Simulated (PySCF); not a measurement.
Gas-phase reaction: 4 CH2FCF3 = 4 CH2F + C2F4 + 2 CF4

Energies from PySCF, thermal terms from the rigid-rotor harmonic-oscillator model, ideal gas at 1 bar. † marks an energy on the PBE0/def2-TZVP geometry and frequencies; other levels use their own. 6-31G* has spherical d functions here. Open shells (unrestricted): CH2F (multiplicity 2); the rest are closed-shell singlets. B3LYP is the form with VWN-RPA correlation. CH2F: computed as isolated molecules; such fragments, hydroxides, amides, oligomers or adducts are transient or little studied in the gas.

M06-2X/def2-TZVP† gives ΔH°(298 K) = 971 kJ.

Task: What do BLYP/def2-TZVP†, B3LYP/6-31G*, LDA/def2-TZVP† give?

Result: BLYP/def2-TZVP†: 836 kJ; B3LYP/6-31G*: 928 kJ; LDA/def2-TZVP†: 1085 kJ. For scale, ΔH°(298 K) is 971 kJ at this level, 975 kJ at ωB97M-V/def2-TZVP†, and runs from 731 to 1085 kJ over the 20 levels computed.
